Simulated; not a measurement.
**Phonons of HfZn in the Bh ordering**

Question: is the lattice of HfZn in the Bh ordering stable, and if so, what are its coupling constant and resistivity?

Program: an electronic-structure code. Level of theory: DFT PBEsol, scalar-relativistic, plane waves, PAW. Results are calculated unless marked as measured.

The structure was built from a prototype and need not be the compound's stable phase.

**1. Set-up**

It takes space group P-6m2 (No. 187, hexagonal). Conventional cell: a = 2.984 Å, b = 2.984 Å, c = 4.873 Å, α = 90.00°, β = 90.00°, γ = 120.00°. Nearest to Hf lie 6 Hf at 2.98 Å and 6 Zn at 2.98 Å. Nearest to Zn lie 6 Zn at 2.98 Å and 6 Hf at 2.98 Å. Farther neighbours are not listed.

**2. Relaxation**

The structure is brought to rest under this functional.

The input, input.yaml:

```yaml
crystal:
  lattice:
    - [2.98391, 0.0, 0.0]
    - [-1.49196, 2.58414, 0.0]
    - [0.0, 0.0, 4.87273]
  atoms:
    - { symbol: Hf, position: [0.33333333, 0.66666667, 0.25] }
    - { symbol: Zn, position: [0.66666667, 0.33333333, 0.75] }
kpoints:
  mp_grid: { grid: [12, 12, 6] }
hamiltonian:
  xc: pbesol
scf:
  occupations: { method: gaussian, width: 0.1 }
output:
  forces: true
  stress: true
  eigenvalues: true
relax:
  adjacent_minimum: "off"
  f_tol: 0.005
  max_steps: 80
  cell: { stress_tol: 0.05 }
```

Started as:

```console
$ dft run input.yaml --threads 4 --pin off --max-ram 8192MiB --backend cpu --events-out ev --progress --plain --runs-dir out
```

Numbers of over 12 decimals in the logs are rounded to 6 here.

The log of the run:

```text
Engine: dft, x86_64-unknown-linux-gnu
Pseudopotentials: kind: paw
Pseudopotential: Hf, paw, valence charge 26, recommended cutoff 420 eV (normal), Hf.paw
Pseudopotential: Zn, paw, valence charge 12, recommended cutoff 420 eV (normal), Zn.paw
Functional definition: PBEsol
  exchange = pbesol_x
  correlation = pbesol_c
Crystal: 2 atoms, lattice volume = 37.573 Å³
Basis set: ecut = 420 eV, 713 PW (Γ), exchange–correlation on 40×40×72 points (8 copies of the dense FFT grid, shifted against one another)
Bands: 23, of which v1, the nominal top of the filled ones, is band 19 counted from 1 (18 counted from 0)
Symmetry: 12 space group operations
Space group: P-6m2 (ITA 187), of the structure as read, at distance tolerance 3.3e-5 Å
k-points: 76 of 864 (time reversal used)
Non-local potential: Hf, projectors of the file, l = 0: 3, l = 1: 2, l = 2: 2, l = 3: 3
Non-local potential: Zn, projectors of the file, l = 0: 2, l = 1: 2, l = 2: 3, l = 3: 1
PAW form: soft (Blöchl's): semilocal exchange-correlation on the pseudo side does not see the compensation charge
PAW frozen core: Hf, regenerated for the run's functional, and the local potential with it (the file was generated under x = pbe(κ = 0.804, μ = 0.219515), c = pbe(β = 0.066725))
PAW frozen core: Zn, regenerated for the run's functional, and the local potential with it (the file was generated under x = pbe(κ = 0.804, μ = 0.219515), c = pbe(β = 0.066725))
PAW one-centre angular grid: Hf, 590 points (default); XC on 64 Gauss nodes
PAW one-centre angular grid: Zn, 590 points (default); XC on 64 Gauss nodes
Initial density: superposition of atomic densities (neutral atoms: chi_scale 0, normalization atom), corrected by the library's trained network
Initial wavefunctions: pseudopotential atomic-orbital guess
Functional: x = pbesol(κ = 0.804, μ = 0.123457), c = pbesol(β = 0.046)
SCF iter   1: F=—  HF=-18878.845236 eV  |F-HF|=—  |Δ(HF+E_count)|=         —  Δρ=5.98e-3  dr2=1.15e-2  ethr=1.77e-3  ⟨swp⟩=5.6  Hψ=6935  notcnv=0
preconditioner: auto → Kerker (q_TF=auto, 2.733 Å⁻¹)  [metal: Δε(μ)=0.014 eV  Ē_g=14.826 eV  σ=0.100 eV  W_gap=0.08  n_scr=10 (ndim 8)  ℏωp=36.3 eV  f_vac=0.000  D(μ)=1.51/eV (n_scr^D=10)]
SCF iter   2: F=—  HF=-18878.843713 eV  |F-HF|=—  |Δ(HF+E_count)|=   1.52e-3  Δρ=2.95e-3  dr2=3.99e-3  ethr=3.03e-5  ⟨swp⟩=2.0  Hψ=2873  notcnv=0
SCF iter   3: F=—  HF=-18878.843053 eV  |F-HF|=—  |Δ(HF+E_count)|=   6.60e-4  Δρ=2.11e-3  dr2=1.77e-3  ethr=1.05e-5  ⟨swp⟩=2.0  Hψ=2179  notcnv=0
SCF iter   4: F=—  HF=-18878.842632 eV  |F-HF|=—  |Δ(HF+E_count)|=   4.20e-4  Δρ=4.84e-4  dr2=5.17e-5  ethr=4.66e-6  ⟨swp⟩=2.0  Hψ=2377  notcnv=0
SCF iter   5: F=—  HF=-18878.842630 eV  |F-HF|=—  |Δ(HF+E_count)|=   2.13e-6  Δρ=1.66e-4  dr2=8.65e-6  ethr=1.36e-7  ⟨swp⟩=2.5  Hψ=3390  notcnv=0
SCF iter   6: F=—  HF=-18878.842615 eV  |F-HF|=—  |Δ(HF+E_count)|=   1.51e-5  Δρ=5.23e-5  dr2=9.58e-7  ethr=2.28e-8  ⟨swp⟩=2.7  Hψ=3337  notcnv=0
SCF iter   7: F=—  HF=-18878.842616 eV  |F-HF|=—  |Δ(HF+E_count)|=   4.86e-7  Δρ=2.20e-5  dr2=1.56e-7  ethr=2.52e-9  ⟨swp⟩=2.0  Hψ=2890  notcnv=0
SCF iter   8: F=-18878.842616 eV  HF=-18878.842616 eV  |F-HF|=1.76e-8  |Δ(HF+E_count)|=   1.65e-8  Δρ=8.76e-6  dr2=2.84e-8  ethr=2.63e-10  ⟨swp⟩=4.8  Hψ=7000  notcnv=0
SCF 1 converged in 8 iterations: F = -18878.842616 eV  dr2 = 2.84e-8
  greatest PAW one-centre occupation: 0.998 electrons in one spin orbital (limit 2), on the Hf atom at site 0 (counted from 0), in its partial waves of l = 3
relax step   1: F+E_penalty+E_count = -18878.84261566 eV  Δ(F+E_penalty+E_count) = +0.000e0 eV  max|allowed force component| = 7.401e-17 eV/Å  Δτ_max = 0.0000 Å  P = -4.046 GPa  Ω = 37.573 Å³  (8 SCF iters, dr2 threshold 1.00e-7 eV, accepted)
Crystal: 2 atoms, lattice volume = 34.451 Å³
Basis set: ecut = 420 eV, 687 PW (Γ), exchange–correlation on 40×40×72 points (8 copies of the dense FFT grid, shifted against one another)
Initial density: handed on by an earlier stage of this run
Initial wavefunctions: those handed on with the density
iter 1 solved again at ethr=4.78e-4 eV; its pass at ethr=3.10e-3 eV (dr2=1.82e-1 eV) is discarded
SCF iter   1: F=—  HF=-18878.890162 eV  |F-HF|=—  |Δ(HF+E_count)|=         —  Δρ=1.54e-2  dr2=1.83e-1  ethr=4.78e-4  ⟨swp⟩=1.0  Hψ=9101  notcnv=0
preconditioner: auto → Kerker (q_TF=auto, 2.773 Å⁻¹)  [metal: Δε(μ)=0.013 eV  Ē_g=14.954 eV  σ=0.100 eV  W_gap=0.08  n_scr=10 (ndim 8)  ℏωp=38.0 eV  f_vac=0.000  D(μ)=1.02/eV (n_scr^D=2)]
SCF iter   2: F=—  HF=-18878.863165 eV  |F-HF|=—  |Δ(HF+E_count)|=   2.70e-2  Δρ=5.93e-3  dr2=4.57e-2  ethr=4.78e-4  ⟨swp⟩=2.0  Hψ=2644  notcnv=0
SCF iter   3: F=—  HF=-18878.852785 eV  |F-HF|=—  |Δ(HF+E_count)|=   1.04e-2  Δρ=5.20e-3  dr2=2.76e-2  ethr=1.20e-4  ⟨swp⟩=2.0  Hψ=3088  notcnv=0
SCF iter   4: F=—  HF=-18878.846199 eV  |F-HF|=—  |Δ(HF+E_count)|=   6.59e-3  Δρ=1.49e-3  dr2=4.84e-4  ethr=7.27e-5  ⟨swp⟩=2.0  Hψ=2457  notcnv=0
SCF iter   5: F=—  HF=-18878.846482 eV  |F-HF|=—  |Δ(HF+E_count)|=   2.83e-4  Δρ=3.74e-4  dr2=8.42e-5  ethr=1.27e-6  ⟨swp⟩=2.0  Hψ=3596  notcnv=0
SCF iter   6: F=—  HF=-18878.846464 eV  |F-HF|=—  |Δ(HF+E_count)|=   1.77e-5  Δρ=2.25e-4  dr2=9.11e-6  ethr=2.22e-7  ⟨swp⟩=2.0  Hψ=2891  notcnv=0
SCF iter   7: F=—  HF=-18878.846451 eV  |F-HF|=—  |Δ(HF+E_count)|=   1.32e-5  Δρ=9.48e-5  dr2=1.60e-6  ethr=2.40e-8  ⟨swp⟩=2.5  Hψ=3258  notcnv=0
SCF iter   8: F=—  HF=-18878.846451 eV  |F-HF|=—  |Δ(HF+E_count)|=   2.98e-7  Δρ=3.86e-5  dr2=4.27e-7  ethr=4.22e-9  ⟨swp⟩=2.0  Hψ=2692  notcnv=0
SCF iter   9: F=-18878.846451 eV  HF=-18878.846451 eV  |F-HF|=2.80e-9  |Δ(HF+E_count)|=   1.13e-7  Δρ=5.71e-6  dr2=1.14e-8  ethr=5.26e-10  ⟨swp⟩=5.2  Hψ=7289  notcnv=0
SCF 2 converged in 9 iterations: F = -18878.846451 eV  dr2 = 1.14e-8
  greatest PAW one-centre occupation: 0.998 electrons in one spin orbital (limit 2), on the Hf atom at site 0 (counted from 0), in its partial waves of l = 0
relax step   2: F+E_penalty+E_count = -18878.84645127 eV  Δ(F+E_penalty+E_count) = -3.836e-3 eV  max|allowed force component| = 1.249e-16 eV/Å  Δτ_max = 0.0000 Å  P = +4.451 GPa  Ω = 34.451 Å³  energy of the carried Pulay correction = +1.149e-3 eV  (9 SCF iters, dr2 threshold 2.00e-7 eV, accepted)
Crystal: 2 atoms, lattice volume = 35.979 Å³
Basis set: ecut = 420 eV, 701 PW (Γ), exchange–correlation on 40×40×72 points (8 copies of the dense FFT grid, shifted against one another)
iter 1 solved again at ethr=1.41e-4 eV; its pass at ethr=3.10e-3 eV (dr2=5.36e-2 eV) is discarded
SCF iter   1: F=—  HF=-18878.878111 eV  |F-HF|=—  |Δ(HF+E_count)|=         —  Δρ=7.94e-3  dr2=5.37e-2  ethr=1.41e-4  ⟨swp⟩=1.0  Hψ=9167  notcnv=0
preconditioner: auto → Kerker (q_TF=auto, 2.753 Å⁻¹)  [metal: Δε(μ)=0.020 eV  Ē_g=15.022 eV  σ=0.100 eV  W_gap=0.11  n_scr=10 (ndim 8)  ℏωp=37.1 eV  f_vac=0.000  D(μ)=1.43/eV (n_scr^D=10)]
SCF iter   2: F=—  HF=-18878.870151 eV  |F-HF|=—  |Δ(HF+E_count)|=   7.96e-3  Δρ=2.92e-3  dr2=1.28e-2  ethr=1.41e-4  ⟨swp⟩=2.0  Hψ=2531  notcnv=0
SCF iter   3: F=—  HF=-18878.867272 eV  |F-HF|=—  |Δ(HF+E_count)|=   2.88e-3  Δρ=2.64e-3  dr2=6.94e-3  ethr=3.37e-5  ⟨swp⟩=2.0  Hψ=2743  notcnv=0
SCF iter   4: F=—  HF=-18878.865665 eV  |F-HF|=—  |Δ(HF+E_count)|=   1.61e-3  Δρ=7.47e-4  dr2=1.20e-4  ethr=1.83e-5  ⟨swp⟩=2.0  Hψ=2336  notcnv=0
SCF iter   5: F=—  HF=-18878.865743 eV  |F-HF|=—  |Δ(HF+E_count)|=   7.76e-5  Δρ=1.51e-4  dr2=2.19e-5  ethr=3.17e-7  ⟨swp⟩=2.0  Hψ=3177  notcnv=0
SCF iter   6: F=—  HF=-18878.865731 eV  |F-HF|=—  |Δ(HF+E_count)|=   1.14e-5  Δρ=1.37e-4  dr2=4.95e-6  ethr=5.76e-8  ⟨swp⟩=2.1  Hψ=3182  notcnv=0
SCF iter   7: F=—  HF=-18878.865730 eV  |F-HF|=—  |Δ(HF+E_count)|=   9.24e-7  Δρ=4.85e-5  dr2=8.03e-7  ethr=1.30e-8  ⟨swp⟩=2.0  Hψ=3185  notcnv=0
SCF iter   8: F=-18878.865730 eV  HF=-18878.865730 eV  |F-HF|=4.46e-8  |Δ(HF+E_count)|=   1.08e-7  Δρ=1.43e-5  dr2=9.08e-8  ethr=5.26e-10  ⟨swp⟩=5.9  Hψ=7981  notcnv=0
SCF 3 converged in 8 iterations: F = -18878.865730 eV  dr2 = 9.08e-8
relax step   3: F+E_penalty+E_count = -18878.86573022 eV  Δ(F+E_penalty+E_count) = -1.928e-2 eV  max|allowed force component| = 1.018e-16 eV/Å  Δτ_max = 0.0000 Å  P = -0.227 GPa  Ω = 35.979 Å³  energy of the carried Pulay correction = +5.719e-4 eV  (8 SCF iters, dr2 threshold 2.00e-7 eV, accepted)
[...]
relax step   4: F+E_penalty+E_count = -18878.86594876 eV  Δ(F+E_penalty+E_count) = -2.185e-4 eV  max|allowed force component| = 3.238e-17 eV/Å  Δτ_max = 0.0000 Å  P = -0.017 GPa  Ω = 35.892 Å³  energy of the carried Pulay correction = +6.033e-4 eV  (6 SCF iters, dr2 threshold 2.00e-7 eV, accepted)
[...]
relax step   5: F+E_penalty+E_count = -18878.86598200 eV  Δ(F+E_penalty+E_count) = -3.325e-5 eV  max|allowed force component| = 6.476e-17 eV/Å  Δτ_max = 0.0000 Å  P = -0.002 GPa  Ω = 35.878 Å³  energy of the carried Pulay correction = +6.075e-4 eV  (5 SCF iters, dr2 threshold 3.33e-8 eV, accepted)
Initial wavefunctions: pseudopotential atomic-orbital guess (no wavefunctions were taken with the density)
iter 1 solved again at ethr=2.82e-8 eV; its pass at ethr=3.10e-3 eV (dr2=1.07e-5 eV) is discarded
SCF iter   1: F=—  HF=-18878.865386 eV  |F-HF|=—  |Δ(HF+E_count)|=         —  Δρ=5.91e-5  dr2=2.53e-7  ethr=2.82e-8  ⟨swp⟩=3.7  Hψ=12520  notcnv=0
preconditioner: auto → Kerker (q_TF=auto, 2.755 Å⁻¹)  [metal: Δε(μ)=0.024 eV  Ē_g=14.966 eV  σ=0.100 eV  W_gap=0.14  n_scr=10 (ndim 8)  ℏωp=37.2 eV  f_vac=0.000  D(μ)=1.43/eV (n_scr^D=10)]
SCF iter   2: F=—  HF=-18878.865380 eV  |F-HF|=—  |Δ(HF+E_count)|=   5.94e-6  Δρ=9.33e-5  dr2=1.59e-6  ethr=6.66e-10  ⟨swp⟩=3.3  Hψ=4015  notcnv=0
SCF iter   3: F=—  HF=-18878.865379 eV  |F-HF|=—  |Δ(HF+E_count)|=   1.70e-7  Δρ=3.06e-5  dr2=1.70e-7  ethr=6.66e-10  ⟨swp⟩=2.0  Hψ=3122  notcnv=0
SCF iter   4: F=—  HF=-18878.865379 eV  |F-HF|=—  |Δ(HF+E_count)|=   9.64e-8  Δρ=1.58e-5  dr2=5.78e-8  ethr=4.48e-10  ⟨swp⟩=2.1  Hψ=2360  notcnv=0
SCF iter   5: F=—  HF=-18878.865379 eV  |F-HF|=—  |Δ(HF+E_count)|=   2.82e-8  Δρ=3.21e-6  dr2=2.14e-9  ethr=1.52e-10  ⟨swp⟩=2.0  Hψ=2718  notcnv=0
SCF iter   6: F=—  HF=-18878.865379 eV  |F-HF|=—  |Δ(HF+E_count)|=   3.01e-9  Δρ=1.07e-6  dr2=2.54e-10  ethr=5.62e-12  ⟨swp⟩=2.1  Hψ=3136  notcnv=0
SCF iter   7: F=—  HF=-18878.865379 eV  |F-HF|=—  |Δ(HF+E_count)|=  1.75e-10  Δρ=1.79e-7  dr2=2.02e-11  ethr=1.00e-12  ⟨swp⟩=2.0  Hψ=3128  notcnv=0
SCF iter   8: F=-18878.865379 eV  HF=-18878.865379 eV  |F-HF|=7.28e-12  |Δ(HF+E_count)|=    0.00e0  Δρ=4.36e-8  dr2=1.09e-12  ethr=1.00e-12  ⟨swp⟩=5.9  Hψ=8589  notcnv=0
SCF 6 converged in 8 iterations: F = -18878.865379 eV  dr2 = 1.09e-12
relax step   6: F+E_penalty+E_count = -18878.86537935 eV  Δ(F+E_penalty+E_count) = +6.027e-4 eV  max|allowed force component| = 7.401e-17 eV/Å  Δτ_max = 0.0000 Å  P = -0.005 GPa  Ω = 35.878 Å³  stress off target by 5.56e-3 GPa  SCF on the basis re-selected at this cell (its energy is not comparable with the rows above)  (8 SCF iters)
basis re-selected at this cell: Δ(F+E_penalty+E_count) = +6.027e-4 eV, ΔP = -0.003 GPa vs the last step (what re-selecting the basis moved, of the pressure what is left beyond the Pulay correction that the steps carried, after the strain that the cell walked since its last selection, with what the two solves' SCF thresholds leave and, on support functions, any second-order correction that the steps lacked; it is no m [...]
SCF converged after 8 iterations
Free energy (F): -18878.865379 eV
Harris-Foulkes:  -18878.865379 eV  (|F-HF|=7.28e-12)
Internal energy: -18878.858219 eV  (E = F + TS)
E sigma→0 (E₀):  -18878.861799 eV
Entropy (-TS):   -0.007160 eV (-3.580 meV/atom)
Fermi energy:    16.584148 eV
--- Per-component energies (eV) ---
  E_band       = 84.197425
  E_kinetic    = 559.585616
  E_local      = -6962.527469  (includes V_loc(G=0)·N_el)
  E_nonlocal   = -628.117336
  E_hartree    = 3203.662524
  E_xc         = -435.519277
  E_vxc        = -321.178004  (∫ρ·V_xc dr)
  E_paw        = -8594.284302  (= ΣΔE_a)
  E_vpaw       = 1029.109954  (= ΣTr[D̂ρ^β])
  E_aug_tail   = -0.000371  (compensation charges beyond the density's cutoff)
  E_ewald      = -6023.706049
  E_core_change = 2.048447  (= ΣΔE_core)
  E_smearing   = -0.007160  (= −TS)
  E_closure    = 0.000000  (closes the sum)
  Σ components = -18878.865379   (vs F -18878.865379, Δ=0.00e0)
--- Forces (eV/Å), atoms counted from 1 ---
  atom   1  Hf    -0.00000000     0.00000000     0.00000000
  atom   2  Zn    -0.00000000    -0.00000000     0.00000000
  max |Σ_I F_I| component: 7.40e-17 eV/Å
--- Stress (GPa, compression-positive) ---
       -0.005153      -0.000000       0.000000
       -0.000000      -0.005153       0.000000
        0.000000       0.000000      -0.005557
  P = ⅓ Tr σ = -0.0053 GPa (-0.053 kbar)
--- Band table (eV; the first three rows and the last of 76) ---
  k-point 0: bands = [... 15 lower, 9.9281, 9.9281, 13.4458, 15.8455, 18.5646, 18.5646, 22.1004, 22.1004]
  k-point 1: bands = [... 15 lower, 9.9278, 9.9278, 12.8568, 15.9099, 18.5838, 18.5838, 22.0662, 22.0662]
  k-point 2: bands = [... 15 lower, 9.9272, 9.9272, 11.6022, 15.9742, 18.6233, 18.6233, 21.9979, 21.9979]
  k-point 75: bands = [... 15 lower, 9.7554, 14.7646, 15.3248, 16.3795, 17.0881, 18.0501, 19.3583, 22.4040]
--- Relaxed structure (5 steps of the walk, 5 accepted, 1 SCFs on fresh bases) ---
  F+E_penalty+E_count = -18878.86537935 eV   max|allowed force component| = 7.401e-17 eV/Å   (the final SCF, on the basis selected at the relaxed cell)
  cell:  # Å, volume = 35.8784 Å³
    - [2.925207, 2.829961246793445e-6, 0.0]
    - [-1.462606, 2.533303, 0.0]
    - [0.0, 0.0, 4.841608]
  atoms:
    - { symbol: Hf, position: [0.333333, 0.666667, 0.250000] }
    - { symbol: Zn, position: [0.666667, 0.333333, 0.750000] }
```

Wall time 8.1 s (4 threads of Intel Xeon Platinum 8488C (Sapphire Rapids), shared host); peak memory 0.51 GiB; 29 s of CPU time.

The steps of the relaxation:

```
step  energy less that of the first step (eV)  largest force component (eV/Å)  pressure (GPa)  volume (Å³)
   1                                   0.0000                          0.0000           -4.05        37.57
   2                                  -0.0038                          0.0000            4.45        34.45
   3                                  -0.0231                          0.0000           -0.23        35.98
   4                                  -0.0233                          0.0000           -0.02        35.89
   5                                  -0.0234                          0.0000            0.00        35.88
  6*                                  -0.0228                          0.0000           -0.01        35.88
```

Relaxation steps marked * repeat the geometry before them on a plane-wave basis chosen anew for their cell, so energy and pressure can jump there.

Forces are held to the 12 operations that the run works with; a distortion that breaks them can't arise in this run.

```csv
"conventional cell, symmetrised",before,after,change
a (Å),2.984,2.925,-2.0 %
b (Å),2.984,2.925,-2.0 %
c (Å),4.873,4.842,-0.6 %
volume (Å³/atom),18.79,17.94,-4.5 %
```

The relaxed structure:

```xyz
2
Lattice="2.9252 0.0000 0.0000 -1.4626 2.5333 0.0000 0.0000 0.0000 4.8416" Properties=species:S:1:pos:R:3 pbc="T T T"
Hf    0.0000    1.6889    1.2104
Zn    1.4626    0.8444    3.6312
```

This step gave:

```yaml
pressure: -0.005288 GPa
volume_per_atom: 17.94 Å³
metallic_on_mesh: yes
gap_on_the_k_mesh: 0 eV
```

The largest force is now zero by symmetry and the largest stress component 0.0056 GPa.

**3. Tight relaxation**

No force is left; the cell is relaxed once more with another smearing and tight thresholds.

input.yaml, the sections that differ from step 2:

```yaml
crystal:
  lattice:
    - [2.9252074766, 2.83e-06, 0.0]
    - [-1.4626061891, 2.5333025711, 0.0]
    - [0.0, 0.0, 4.8416079664]
  atoms:
    - { symbol: Hf, position: [0.3333333333, 0.6666666667, 0.25] }
    - { symbol: Zn, position: [0.6666666667, 0.3333333333, 0.75] }
scf:
  occupations: { method: methfessel_paxton, width: 0.2 }
relax:
  adjacent_minimum: "off"
  f_tol: 0.001
  max_steps: 60
  cell: { stress_tol: 0.01 }
# kpoints, hamiltonian, output: as in step 2
```

The log of the run:

```text
[the first part of the log is left out]
  E_xc         = -435.526833
  E_vxc        = -321.188087  (∫ρ·V_xc dr)
  E_paw        = -8594.287677  (= ΣΔE_a)
  E_vpaw       = 1029.101705  (= ΣTr[D̂ρ^β])
  E_aug_tail   = -0.000372  (compensation charges beyond the density's cutoff)
  E_ewald      = -6024.212500
  E_core_change = 2.048447  (= ΣΔE_core)
  E_smearing   = -0.000195  (= −TS)
  E_closure    = 0.000000  (closes the sum)
  Σ components = -18878.862342   (vs F -18878.862342, Δ=0.00e0)
[...]
--- Stress (GPa, compression-positive) ---
       -0.000184       0.000000      -0.000000
        0.000000      -0.000184      -0.000000
       -0.000000      -0.000000       0.004983
  P = ⅓ Tr σ = 0.0015 GPa (0.015 kbar)
--- Band table (eV; the first three rows and the last of 76) ---
[...]
--- Relaxed structure (3 steps of the walk, 3 accepted, 1 SCFs on fresh bases) ---
[...]
cell:  # Å, volume = 35.8669 Å³
    - [2.924672, 2.8294515258102696e-6, 0]
    - [-1.462338, 2.532838, 0]
    - [0, 0, 4.841819]
  atoms:
    - { symbol: Hf, position: [0.333333, 0.666667, 0.25] }
    - { symbol: Zn, position: [0.666667, 0.333333, 0.75] }
```

It took 4.7 s on 4 threads; peak memory 0.49 GiB; 17 s of CPU time.

Little changed from the start: no atom moved by 0.005 Å and no cell edge by 0.1 %.

This step gave:

```yaml
pressure: 0.001539 GPa
volume_per_atom: 17.93 Å³
```

The largest force is now zero by symmetry and the largest stress component 0.0050 GPa, small enough for phonons.

(Part 1 of 2 ends here.)

[Logs are printed without paths, hosts, clocks, repeated set-up lines and the standing remarks that a program may print on its own settings, such as how far it seeks lower states.]

[Hosts, paths, dates, database ids (printed as entryN), source tags and the programs' standing remarks are cut or masked in the printed files.]
